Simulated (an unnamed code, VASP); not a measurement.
# Te2As2S in two plane-wave programs, part 2 of 2

One calculation is typed for both programs; each brings its own data sets. How far apart do they land? Of the first pair: The structure shown is the start of the unnamed-code relaxation below; VASP solves that cell, so the two are compared at the walk's first step.

VASP 6.6.1 and the unnamed code.

So far: The starting structure; the unnamed code: relaxation, PBE; VASP: single point, PBE, start cell, pair 1.

**3. VASP: single point, PBE, start cell, pair 1 (continued)**

Level of this step: PBE; plane waves and PAW (Te, As, S) (VASP).

Numbers of over 12 decimals in the logs are rounded to 6 here.

From OUTCAR (step 3):

```text
ion  position               nearest neighbor table
   1  0.000  0.000  0.305-   4 2.99   4 2.99   4 2.99   3 3.06   3 3.06   3 3.06
   2  0.333  0.333  0.403-   3 2.82   3 2.82   3 2.82
   3  0.667  0.667  0.359-   2 2.82   2 2.82   2 2.82   1 3.06   1 3.06   1 3.06
   4  0.333  0.333  0.254-   5 2.60   5 2.60   5 2.60   1 2.99   1 2.99   1 2.99
   5  0.667  0.667  0.222-   4 2.60   4 2.60   4 2.60

  LATTYP: Found a hexagonal cell.
 ALAT       =     3.9839631065
 C/A-ratio  =     9.3655596206

 Subroutine GETGRP returns: Found  6 space group operations
 (whereof  6 operations were pure point group operations)

The static configuration has the point symmetry C_3v.

 Found     10 irreducible k-points:

   k-points           NKPTS =     10   k-points in BZ     NKDIM =     10   number of bands    NBANDS=     20

   dimension x,y,z NGX =    28 NGY =   28 NGZ =  250
   dimension x,y,z NGXF=    56 NGYF=   56 NGZF=  500

   ENCUT  =  400.0 eV  29.40 Ry    5.42 a.u.   6.50  6.50 60.85*2*pi/ulx,y,z

   NELECT =      28.0000    total number of electrons

 k-points in reciprocal lattice and weights: Automatic mesh
   0.00000000  0.00000000  0.00000000       0.016
   0.12500000  0.00000000  0.00000000       0.094
   0.25000000  0.00000000  0.00000000       0.094
   0.37500000 -0.00000000  0.00000000       0.094
   0.50000000  0.00000000  0.00000000       0.047
   0.25000000  0.12500000  0.00000000       0.094
   0.37500000  0.12500000  0.00000000       0.188
   0.50000000  0.12500000  0.00000000       0.188
   0.50000000  0.25000000  0.00000000       0.094
  -0.37500000  0.25000000  0.00000000       0.094

 dipolmoment           0.000000      0.000000     -0.099554 electrons x Angstroem

 average (electrostatic) potential at core
       1 -96.7294       2 -97.2192       3 -58.1344       4 -58.1650       5 -93.9542

 E-fermi :  -2.4241

 k-point     1 :       0.0000    0.0000    0.0000
  band No.  band energies     occupation
    ...
     10      -4.1668      2.00000
     11      -3.8045      2.00000
     12      -3.5750      2.00000
     13      -3.0347      1.99999
     14      -3.0347      1.99999
     15      -1.9411      0.00013
     16      -1.5891      0.00000
     17      -1.5891      0.00000
     18      -0.3408      0.00000
     19      -0.3408      0.00000
    ...

 k-point     2 :       0.1250    0.0000    0.0000
  band No.  band energies     occupation
    ...
     10      -4.4995      2.00000
     11      -4.0749      2.00000
     12      -3.3406      2.00000
     13      -2.9696      1.99996
     14      -2.8750      1.99976
     15      -2.0232      0.00066
     16      -1.3492      0.00000
     17      -1.0323      0.00000
     18      -0.4378      0.00000
     19      -0.1298      0.00000
    ...

 k-point     3 :       0.2500    0.0000    0.0000
  band No.  band energies     occupation
    ...
     10      -5.0511      2.00000
     11      -4.3642      2.00000
     12      -3.9121      2.00000
     13      -3.0936      2.00000
     14      -3.0266      1.99999
     15      -1.6615      0.00000
     16      -0.9753      0.00000
     17      -0.8053      0.00000
     18       0.2865      0.00000
     19       0.4118      0.00000
    ...

  Total       -1.3940134     -1.3940133     -0.9068333     -0.0000002      0.0000000     -0.0000000
  in kB       -4.3547907     -4.3547903     -2.8328774     -0.0000006      0.0000000     -0.0000000
  external PRESSURE =      -3.8474861 kB  Pullay stress =       0.0000000 kB

  energy-cutoff  :      400.00
  volume of cell :      512.87
      direct lattice vectors                 reciprocal lattice vectors
     3.983963000  0.000000000  0.000000000     0.251006347 -0.144918625  0.000000000
     1.991982000  3.450213000  0.000000000     0.000000000  0.289837178  0.000000000
     0.000000000  0.000000000 37.312044000     0.000000000  0.000000000  0.026800998

 POSITION                                       TOTAL-FORCE (eV/Angst)
 -----------------------------------------------------------------------------------
      0.00000      0.00000     11.39125        -0.000000     -0.000000      0.226188
      1.99198      1.15007     15.03824        -0.000000      0.000000      0.054269
      3.98396      2.30014     13.40277        -0.000000     -0.000000     -0.352188
      1.99198      1.15007      9.48690        -0.000000     -0.000000     -0.130992
      3.98396      2.30014      8.28222         0.000000     -0.000000      0.202723
 -----------------------------------------------------------------------------------
    total drift:                                0.000093     -0.000001      0.000385

  FREE ENERGIE OF THE ION-ELECTRON SYSTEM (eV)
  ---------------------------------------------------
  free  energy   TOTEN  =       -19.5599909422 eV

  energy  without entropy=      -19.5599261940  energy(sigma->0) =      -19.55995857

 vacuum level on the upper side and lower side of the slab         2.011         3.322

 total charge
# of ion       s       p       d       tot
------------------------------------------
    1        1.393   1.912   0.033   3.338
    2        1.403   1.888   0.030   3.321
    3        1.372   1.160   0.053   2.584
    4        1.386   1.079   0.061   2.526
    5        1.377   2.227   0.000   3.604
--------------------------------------------------
tot          6.930   8.266   0.177  15.374

[... 3 further parts left out ...]
```

**4. Comparison**

Known differences besides the potentials themselves: the unnamed code cuts the interaction across the vacuum, VASP repeats the sheet with a dipole correction (LDIPOL); the data sets hold 68 valence electrons in the unnamed code (on its default PAW (the set named soft_2) files) and 28 in VASP; the cutoff is 420 eV in the unnamed code and 400 eV in VASP. Total energies have different zeros and are not compared.

Forces (eV/Å; atoms numbered as in POSCAR):

| atom | unnamed code x, y, z | VASP x, y, z |
| --- | --- | --- |
| Te1 | 0.000, 0.000, 0.226 | 0.000, 0.000, 0.226 |
| Te2 | 0.000, 0.000, 0.035 | 0.000, 0.000, 0.054 |
| As3 | 0.000, 0.000, -0.331 | 0.000, 0.000, -0.352 |
| As4 | 0.000, 0.000, -0.134 | 0.000, 0.000, -0.131 |
| S5 | 0.000, 0.000, 0.203 | 0.000, 0.000, 0.203 |

The forces differ by 7.5 meV/Å r.m.s., which is 6.0 % of the r.m.s. force of 0.126 eV/Å (both taken over all components). Where the cell holds vacuum, a pressure given here is an average over it and none of the material.

**5. The unnamed code: relaxation, PBE**

This run makes the geometry at which the two programs are then compared.

The structure compared here is the end of the unnamed-code relaxation.

This is the run of step 2 again, met here at its other cell.

**6. VASP: single point, PBE, relaxed cell, pair 2**

The same cell, functional, mesh and smearing now go to VASP, with its own data sets.

INCAR

```
SYSTEM = Te2As2S
PREC = Accurate
ENCUT = 400
EDIFF = 1E-06
NELM = 120
ISMEAR = -1
SIGMA = 0.05
LREAL = .FALSE.
ALGO = Normal
GGA = PE
NBANDS = 20
LORBIT = 11
LWAVE = .FALSE.
LCHARG = .FALSE.
ISIF = 2
LDIPOL = .TRUE.
IDIPOL = 3
DIPOL = 0.5 0.5 0.309
LVHAR = .TRUE.
LASPH = .TRUE.
GGA_COMPAT = .FALSE.
EFERMI = MIDGAP
NELMDL = -8
KPAR = 2
```

POSCAR

```
Te2As2S
1.0
    3.9371087444      0.0000000029      0.0000000000
    1.9685543697      3.4096361915      0.0000000000
    0.0000000000      0.0000000000     37.3120437119
Te As S
2 2 1
Direct
    0.0000000000      0.0000000000      0.3060108902
    0.3333333333      0.3333333333      0.4026919641
    0.6666666667      0.6666666667      0.3579111498
    0.3333333333      0.3333333333      0.2544476916
    0.6666666667      0.6666666667      0.2227125939
```

KPOINTS

```
Automatic mesh
0
Gamma
8 8 1
0 0 0
```

PAW data sets: Te, As and S (PBE family, release 64).

Launch:

```
$ mpirun -np 2 vasp_std
```

What it wrote:

```text
[... set-up lines as in an earlier step ...]
 entering main loop
       N       E                     dE             d eps       ncg     rms          rms(c)
DAV:   1     0.195188145892E+03    0.19519E+03   -0.74011E+03   408   0.790E+02
DAV:   2     0.866121365959E+01   -0.18653E+03   -0.18083E+03   628   0.154E+02
DAV:   3    -0.188136501571E+02   -0.27475E+02   -0.27118E+02   468   0.703E+01
DAV:   4    -0.199171860148E+02   -0.11035E+01   -0.10978E+01   592   0.172E+01
[...]
DAV:  31    -0.195908938937E+02   -0.27862E-05   -0.23991E-07   292   0.237E-03    0.520E-03
DAV:  32    -0.195908950259E+02   -0.11322E-05   -0.13492E-07   268   0.179E-03    0.910E-03
DAV:  33    -0.195908954478E+02   -0.42190E-06   -0.44590E-08   220   0.116E-03
   1 F= -.19590895E+02 E0= -.19590860E+02  d E =-.709767E-04
```

Hardware: 2 MPI ranks of Intel Xeon 6975P-C (Granite Rapids), shared host.

From OUTCAR (step 6):

```text
  Total       -0.0194620     -0.0194620      0.0086995     -0.0000000     -0.0000000      0.0000000
  in kB       -0.0622533     -0.0622533      0.0278272     -0.0000000     -0.0000000      0.0000000
  external PRESSURE =      -0.0322265 kB  Pullay stress =       0.0000000 kB

 POSITION                                       TOTAL-FORCE (eV/Angst)
 -----------------------------------------------------------------------------------
      0.00000      0.00000     11.41789         0.000000      0.000000     -0.003522
      1.96855      1.13655     15.02526         0.000000      0.000000      0.018449
      3.93711      2.27309     13.35440         0.000000      0.000000     -0.018915
      1.96855      1.13655      9.49396        -0.000000     -0.000000      0.006567
      3.93711      2.27309      8.30986        -0.000000     -0.000000     -0.002579
 -----------------------------------------------------------------------------------
    total drift:                               -0.000000     -0.000000      0.000591

  FREE ENERGIE OF THE ION-ELECTRON SYSTEM (eV)
  ---------------------------------------------------
  free  energy   TOTEN  =       -19.5908954478 eV

  energy  without entropy=      -19.5908244711  energy(sigma->0) =      -19.59085996

[... 1 part as in an earlier step ...]

[... 2 further parts left out ...]
[key lines of the parts left out:]
E-fermi :  -2.2665
```

**7. Differences**

What differs besides the data sets and the points named for the pairs above, as far as they apply: the data sets hold 68 valence electrons in the unnamed code (on its default PAW (the set named soft_2) files) and 28 in VASP. Total energies have different zeros and are not compared.

Compared:

| quantity | unnamed code | VASP | difference |
| --- | --- | --- | --- |
| gap on the k mesh (eV) | 0.830 | 0.823 | +0.007 |

The largest component of a force difference here is 21 meV/Å. A gap on the mesh is an upper bound, since the band edges may lie between its points. Where the cell holds vacuum, a pressure given here is an average over it and none of the material.

**8. Outcome**

| Quantity | Value |
| --- | --- |
| r.m.s. force difference (single point, PBE, start cell, pair 1) | 7.5 meV/Å |
| difference in gap on the k mesh (single point, PBE, relaxed cell, pair 2) | 0.0071 eV |
| r.m.s. force difference (single point, PBE, relaxed cell, pair 2) | 7.4 meV/Å |

The r.m.s. force difference is 7.5 meV/Å (single point, PBE, start cell, pair 1), within the 12 meV/Å picked in this series as the mark of a large difference. The data sets hold unlike numbers of valence electrons (68 in the unnamed code and 28 in VASP), so part of the differences may come from the potentials. Such differences can come from data sets, numerical settings and the points named under the comparisons, not from the functional's error against experiment.

[Lines on the potential files, build, host, timing and source positions are cut from VASP's logs without a mark.]

[Logs are printed without paths, hosts, clocks, repeated set-up lines and the standing remarks that a program may print on its own settings, such as how far it seeks lower states.]

[Hosts, paths, dates, database ids (printed as entryN), source tags and the programs' standing remarks are cut or masked in the printed files.]

[VASP runs that did not converge can be left out without a line of their own.]
